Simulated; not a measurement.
Defect: Cs vacancy in Cs2SnF6 (P-3m1), charge state -1. Level of theory: PBE, PAW (plane waves to 420 eV).

Input file:

Input for a build of the program from before 0.2:
```yaml
crystal:
  lattice:
    - [12.91314336, 0.0, 0.0]
    - [-6.45657168, 11.18311018, 0.0]
    - [0.0, 0.0, 10.40583794]
  atoms:
    - { symbol: Cs, position: [0.3333664, 0.1673861, 0.84454] }
    - { symbol: Cs, position: [0.3305735, 0.6660118, 0.3369662] }
    - { symbol: Cs, position: [0.3263165, 0.6634934, 0.8403434] }
    - { symbol: Cs, position: [0.8351375, 0.1698979, 0.3368047] }
    - { symbol: Cs, position: [0.8376602, 0.1738558, 0.840428] }
    - { symbol: Cs, position: [0.8349544, 0.6669256, 0.3378486] }
    - { symbol: Cs, position: [0.8359458, 0.6639526, 0.8406955] }
    - { symbol: Cs, position: [0.1796159, 0.321856, 0.173966] }
    - { symbol: Cs, position: [0.171699, 0.3300293, 0.6521426] }
    - { symbol: Cs, position: [0.1793028, 0.8596698, 0.1738548] }
    - { symbol: Cs, position: [0.171363, 0.8434173, 0.6514693] }
    - { symbol: Cs, position: [0.6406429, 0.32058, 0.1740214] }
    - { symbol: Cs, position: [0.6570532, 0.3290385, 0.6512567] }
    - { symbol: Cs, position: [0.6664845, 0.8344108, 0.1619418] }
    - { symbol: Cs, position: [0.6665013, 0.8343198, 0.6555108] }
    - { symbol: Sn, position: [-0.0036808, -0.0010921, -0.0041016] }
    - { symbol: Sn, position: [-0.0018561, -0.0000139, 0.5013527] }
    - { symbol: Sn, position: [-0.0002327, 0.5005322, 0.0012736] }
    - { symbol: Sn, position: [-0.0003623, 0.5007066, 0.5004669] }
    - { symbol: Sn, position: [0.5017619, -0.0018083, -0.0042701] }
    - { symbol: Sn, position: [0.5008227, -0.0008334, 0.5009026] }
    - { symbol: Sn, position: [0.5026527, 0.5049595, -0.0036417] }
    - { symbol: Sn, position: [0.5014991, 0.5032703, 0.5009371] }
    - { symbol: F, position: [0.4266354, 0.0732254, 0.0994522] }
    - { symbol: F, position: [0.4275943, 0.072402, 0.6117734] }
    - { symbol: F, position: [0.4288755, 0.5786592, 0.1066512] }
    - { symbol: F, position: [0.4288567, 0.5800048, 0.6087164] }
    - { symbol: F, position: [0.9229885, 0.0737732, 0.1050982] }
    - { symbol: F, position: [0.9221207, 0.0735979, 0.6087371] }
    - { symbol: F, position: [0.925253, 0.5752083, 0.1082124] }
    - { symbol: F, position: [0.9257711, 0.5758608, 0.6076055] }
    - { symbol: F, position: [0.0736752, 0.4254521, 0.3932392] }
    - { symbol: F, position: [0.0737475, 0.4265303, 0.8910573] }
    - { symbol: F, position: [0.0673023, 0.9202313, 0.3951785] }
    - { symbol: F, position: [0.070393, 0.9238942, 0.8882755] }
    - { symbol: F, position: [0.5804973, 0.4333734, 0.3947748] }
    - { symbol: F, position: [0.5777144, 0.4312924, 0.8882097] }
    - { symbol: F, position: [0.575371, 0.9235375, 0.3938674] }
    - { symbol: F, position: [0.5761543, 0.9238104, 0.8887736] }
    - { symbol: F, position: [0.4274809, 0.3545923, 0.0998151] }
    - { symbol: F, position: [0.4294747, 0.3574447, 0.6126882] }
    - { symbol: F, position: [0.4275536, 0.8503718, 0.1053556] }
    - { symbol: F, position: [0.4281068, 0.8496616, 0.6087108] }
    - { symbol: F, position: [0.9253319, 0.3510319, 0.1077947] }
    - { symbol: F, position: [0.9253648, 0.3521293, 0.6081092] }
    - { symbol: F, position: [0.921808, 0.8513868, 0.1061839] }
    - { symbol: F, position: [0.921768, 0.8508506, 0.6094553] }
    - { symbol: F, position: [0.0677687, 0.1483627, 0.3943505] }
    - { symbol: F, position: [0.0700401, 0.147437, 0.8873398] }
    - { symbol: F, position: [0.0737045, 0.6490275, 0.3921078] }
    - { symbol: F, position: [0.0741992, 0.6488422, 0.8916071] }
    - { symbol: F, position: [0.5806387, 0.1479811, 0.3944707] }
    - { symbol: F, position: [0.5774072, 0.1471718, 0.8882948] }
    - { symbol: F, position: [0.5762093, 0.6528133, 0.3929628] }
    - { symbol: F, position: [0.5765465, 0.6536896, 0.8890824] }
    - { symbol: F, position: [0.1462864, 0.073607, 0.0998839] }
    - { symbol: F, position: [0.1447441, 0.0736165, 0.6118435] }
    - { symbol: F, position: [0.1491399, 0.5746584, 0.107879] }
    - { symbol: F, position: [0.1492097, 0.5757221, 0.6069587] }
    - { symbol: F, position: [0.6489845, 0.0711625, 0.1063178] }
    - { symbol: F, position: [0.6502713, 0.0725792, 0.6086137] }
    - { symbol: F, position: [0.6503545, 0.5791629, 0.1062025] }
    - { symbol: F, position: [0.6513406, 0.5807002, 0.6079934] }
    - { symbol: F, position: [0.3522884, 0.4330995, 0.395227] }
    - { symbol: F, position: [0.3536323, 0.4311478, 0.8885618] }
    - { symbol: F, position: [0.3519214, 0.9199189, 0.3945791] }
    - { symbol: F, position: [0.3531142, 0.9238527, 0.8875536] }
    - { symbol: F, position: [0.8501479, 0.4258267, 0.3936591] }
    - { symbol: F, position: [0.8515864, 0.4263379, 0.8916901] }
    - { symbol: F, position: [0.8477123, 0.9249258, 0.3946513] }
    - { symbol: F, position: [0.8472605, 0.9243192, 0.8891961] }
  symmetry: { detect: false }
basis:
  ecutwfc: 420
  ecutrho_ratio: 4
  xc_grid: 2
kpoints:
  mp_grid: { grid: [1, 1, 1] }
hamiltonian:
  xc: pbe
  dispersion: none
  pseudopotentials: { kind: paw }
total_charge: -1
scf:
  occupations: { method: fermi_dirac, width: 0.01 }
  n_bands: 314
  lower_state_search: "off"
relax:
  f_tol: 0.025
  max_steps: 70
  adjacent_minimum: "off"
  escape_saddle: false
output:
  forces: true
```

Output (shortened: later set-up and iteration lines, positions, band rows cut):

```
Relaxation: its limit of steps is 70 (relax.max_steps)
WARN dft: RAYON_NUM_THREADS=4 ignored (pool sized by the plan → 4); use --threads N
Pseudopotentials: kind: paw
Pseudopotential: Cs, paw, valence charge 9
Pseudopotential: Sn, paw, valence charge 14
Pseudopotential: F, paw, valence charge 7
Functional definition: PBE
Crystal: 71 atoms, lattice volume = 1502.698 Å³
Basis set: ecut = 420 eV, 29387 PW (Γ), exchange–correlation on 180×180×144 points (8 copies of the dense FFT grid, shifted against one another)
Bands: 314, of which v1, the nominal top of the filled ones, is band 292 counted from 1 (291 counted from 0)
Symmetry: 1 space group operations
k-points: 1
Initial density: superposition of atomic densities (neutral atoms scaled as one to the charged cell's electrons …
Initial wavefunctions: pseudopotential atomic-orbital guess
Eigensolver: davidson (1 slots, one band per worker (no LLC map))
Functional: x = pbe(κ = 0.804, μ = 0.2195149727645171), c = pbe(β = 0.06672455060314922)
SCF iter   1: F=—  HF=-172114.292455 eV  |F-HF|=—  |Δ(HF+E_count)|=         —  Δρ=3.87e-3  dr2=1.61e-1  ethr=1.77e-3  ⟨swp⟩=6.0  Hψ=1299  notcnv=0  defer=10
all-band conjugate gradients solve this SCF's bands
preconditioner: auto → Resta (q_TF=auto, 2.331 Å⁻¹)
SCF iter   2: F=—  HF=-172114.257732 eV  |F-HF|=—  |Δ(HF+E_count)|=   3.47e-2  Δρ=9.44e-4  dr2=1.87e-2  ethr=2.75e-5  ⟨swp⟩=3.0  Hψ=681  notcnv=0  defer=14
SCF iter   3: F=—  HF=-172114.255064 eV  |F-HF|=—  |Δ(HF+E_count)|=   2.67e-3  Δρ=3.89e-4  dr2=4.84e-3  ethr=3.20e-6  ⟨swp⟩=3.0  Hψ=552  notcnv=0  defer=14
SCF iter   4: F=—  HF=-172114.253709 eV  |F-HF|=—  |Δ(HF+E_count)|=   1.36e-3  Δρ=1.20e-4  dr2=2.02e-4  ethr=8.29e-7  ⟨swp⟩=2.0  Hψ=541  notcnv=0  defer=14
SCF iter   5: F=—  HF=-172114.253762 eV  |F-HF|=—  |Δ(HF+E_count)|=   5.32e-5  Δρ=4.13e-5  dr2=2.79e-5  ethr=3.47e-8  ⟨swp⟩=2.0  Hψ=549  notcnv=0  defer=14
SCF iter   6: F=—  HF=-172114.253771 eV  |F-HF|=—  |Δ(HF+E_count)|=   8.85e-6  Δρ=4.63e-5  dr2=2.07e-5  ethr=2.68e-9  ⟨swp⟩=5.0  Hψ=1279  notcnv=0
SCF iter   7: F=-172114.253764 eV  HF=-172114.253765 eV  |F-HF|=1.30e-6  |Δ(HF+E_count)|=   5.82e-6  Δρ=7.46e-6  dr2=7.82e-7  ethr=2.68e-9  ⟨swp⟩=5.0  Hψ=1102  notcnv=0
SCF 1 converged in 7 iterations: F = -172114.253764 eV  dr2 = 7.82e-7
relax step   1: F+E_penalty+E_count = -172114.25376371 eV  Δ(F+E_penalty+E_count) = +0.000e0 eV  max|allowed force component| = 7.831e-2 eV/Å  Δτ_max = 0.0000 Å  (7 SCF iters, dr2 threshold 1.56e-5 eV, accepted)
density extrapolation: transplant  |δρ|_rms = 4.809e-2 e/Å³  SAD shift = 9.321e-2 e/Å³
SCF 2 converged in 9 iterations: F = -172114.299943 eV  dr2 = 8.66e-8
relax step   2: F+E_penalty+E_count = -172114.29994268 eV  Δ(F+E_penalty+E_count) = -4.618e-2 eV  max|allowed force component| = 1.428e-1 eV/Å  Δτ_max = 0.0905 Å  (9 SCF iters, accepted)
density extrapolation: transplant  |δρ|_rms = 4.808e-2 e/Å³  SAD shift = 3.540e-2 e/Å³
SCF 3 converged in 7 iterations: F = -172114.310761 eV  dr2 = 5.20e-7
relax step   3: F+E_penalty+E_count = -172114.31076127 eV  Δ(F+E_penalty+E_count) = -1.082e-2 eV  max|allowed force component| = 3.417e-2 eV/Å  Δτ_max = 0.0305 Å  (7 SCF iters, dr2 threshold 1.27e-6 eV, accepted)
density extrapolation: transplant  |δρ|_rms = 4.808e-2 e/Å³  SAD shift = 4.616e-2 e/Å³
SCF 4 converged in 8 iterations: F = -172114.314129 eV  dr2 = 2.55e-8
relax step   4: F+E_penalty+E_count = -172114.31412883 eV  Δ(F+E_penalty+E_count) = -3.368e-3 eV  max|allowed force component| = 1.144e-2 eV/Å  Δτ_max = 0.0339 Å  (8 SCF iters, accepted)
SCF converged after 8 iterations
Free energy (F): -172114.314129 eV
Harris-Foulkes:  -172114.314129 eV  (|F-HF|=1.95e-9)
Internal energy: -172114.314129 eV  (E = F + TS)
E sigma→0 (E₀):  -172114.314129 eV
Fermi energy:    3.549231 eV
--- Per-component energies (eV) ---
  E_band       = -4048.939354
  E_kinetic    = 13556.134033
  E_local      = -53636.013305  (includes V_loc(G=0)·N_el)
  E_nonlocal   = 3740.300588
  E_hartree    = 23166.310867
  E_xc         = -9491.369287
  E_vxc        = -7562.837816  (∫ρ·V_xc dr)
  E_paw        = -118815.890602  (= ΣΔE_a)
  E_vpaw       = -6479.236147  (= ΣTr[D̂ρ^β])
  E_aug_tail   = 0.098990  (compensation charges beyond the density's cutoff)
  E_ewald      = -30633.885413
  E_smearing   = -0.000000  (= −TS)
  E_closure    = -0.000000  (closes the sum)
  E_deformation_potential = -11.440284  (in the stress; not in F)
  Σ components = -172114.314129   (vs F -172114.314129, Δ=0.00e0)
  [band-id]    e_kinetic+e_local+e_nonlocal+2·e_hartree+e_vxc+e_vpaw+e_augmentation_tail = -4048.931924   (vs E_band -4048.939354, Δ=7.43e-3)
--- Forces (eV/Å), atoms counted from 1 ---
  atom   1  Cs    -0.00020334     0.00015112    -0.00558329
  atom   2  Cs    -0.00046215    -0.00049547    -0.00073529
  atom   3  Cs    -0.00133653    -0.00088639     0.00003469
  atom   4  Cs    -0.00012770     0.00063721    -0.00041139
  atom   5  Cs    -0.00004624     0.00178760     0.00001245
  atom   6  Cs     0.00082528     0.00019205    -0.00051326
  atom   7  Cs     0.00207164    -0.00107829     0.00026231
  atom   8  Cs     0.00217084    -0.00176399    -0.00557267
  atom   9  Cs    -0.00303750     0.00159304     0.00150137
  atom  10  Cs    -0.00017047     0.00239371    -0.00625874
  atom  11  Cs     0.00002843    -0.00333933     0.00202399
  atom  12  Cs    -0.00209637    -0.00082422    -0.00576283
  atom  13  Cs     0.00330546     0.00188305     0.00168119
  atom  14  Cs     0.00067802    -0.00023670    -0.00085595
  atom  15  Cs     0.00006330    -0.00002722    -0.00492530
  atom  16  Sn     0.00116493     0.00042865     0.00206946
  atom  17  Sn     0.00222390     0.00094135    -0.00701837
  atom  18  Sn    -0.00005230    -0.00024328     0.00688041
  atom  19  Sn    -0.00010271     0.00020820     0.01144414
  atom  20  Sn    -0.00166175     0.00079144     0.00115718
  atom  21  Sn    -0.00214644     0.00177214    -0.00447336
  atom  22  Sn     0.00111709    -0.00200406     0.00186948
  atom  23  Sn     0.00051862    -0.00244641    -0.00562368
  atom  24  F      0.00093461    -0.00079740     0.00259639
  atom  25  F     -0.00284708     0.00104560    -0.00073328
  atom  26  F      0.00130668    -0.00145724     0.00079184
  atom  27  F     -0.00022025     0.00160419    -0.00031589
  atom  28  F      0.00217950    -0.00122677     0.00124625
  atom  29  F     -0.00162305    -0.00148080    -0.00031851
  atom  30  F      0.00342228    -0.00186562     0.00050675
  atom  31  F     -0.00161252     0.00055281     0.00202456
  atom  32  F      0.00407894    -0.00188489    -0.00143392
  atom  33  F     -0.00106509     0.00072016     0.00418734
  atom  34  F     -0.00226043    -0.00112729    -0.00043852
  atom  35  F     -0.00062248    -0.00000159    -0.00122633
  atom  36  F     -0.00013980     0.00247257    -0.00044552
  atom  37  F     -0.00093209     0.00026568    -0.00060163
  atom  38  F     -0.00410882     0.00244429    -0.00035946
  atom  39  F      0.00004377     0.00032413    -0.00028016
  atom  40  F      0.00023056     0.00108350     0.00229617
  atom  41  F     -0.00041875    -0.00293348    -0.00132864
  atom  42  F     -0.00057364     0.00273487     0.00114674
  atom  43  F      0.00173251    -0.00084865    -0.00019079
  atom  44  F     -0.00021403     0.00405917     0.00084082
  atom  45  F      0.00016361    -0.00173583     0.00170971
  atom  46  F      0.00079360     0.00254522     0.00089948
  atom  47  F     -0.00148930    -0.00090960    -0.00042014
  atom  48  F     -0.00222508    -0.00068930     0.00006218
  atom  49  F     -0.00057552    -0.00037303    -0.00021685
  atom  50  F      0.00022138     0.00496179    -0.00055640
  atom  51  F      0.00014509    -0.00128715     0.00406162
  atom  52  F      0.00207419    -0.00061923    -0.00046954
  atom  53  F      0.00010098    -0.00115533    -0.00092168
  atom  54  F      0.00002931    -0.00459493     0.00041056
  atom  55  F     -0.00004914     0.00021422    -0.00055789
  atom  56  F     -0.00081151    -0.00042245     0.00253952
  atom  57  F      0.00234637     0.00137922    -0.00031390
  atom  58  F     -0.00358450    -0.00170320     0.00108127
  atom  59  F      0.00134417     0.00070465     0.00230763
  atom  60  F     -0.00231928    -0.00026376     0.00063740
  atom  61  F      0.00175687    -0.00125054    -0.00009318
  atom  62  F     -0.00202406    -0.00188959     0.00059550
  atom  63  F     -0.00048179     0.00113759     0.00004113
  atom  64  F     -0.00004021     0.00275968    -0.00050719
  atom  65  F      0.00015203     0.00102445    -0.00090348
  atom  66  F      0.00193458    -0.00147432    -0.00029761
  atom  67  F      0.00105965    -0.00017017    -0.00047382
  atom  68  F     -0.00399752    -0.00239981    -0.00173308
  atom  69  F      0.00102750     0.00034647     0.00410595
  atom  70  F      0.00429256     0.00268263    -0.00022055
  atom  71  F      0.00014318     0.00006447     0.00009220
  max |Σ_I F_I| component: 2.56e-5 eV/Å
--- Band table ---
  band table: none
--- Relaxed structure (4 steps of the walk, 4 accepted, 0 SCFs on fresh bases) ---
  F+E_penalty+E_count = -172114.31412883 eV   max|allowed force component| = 1.144e-2 eV/Å
```
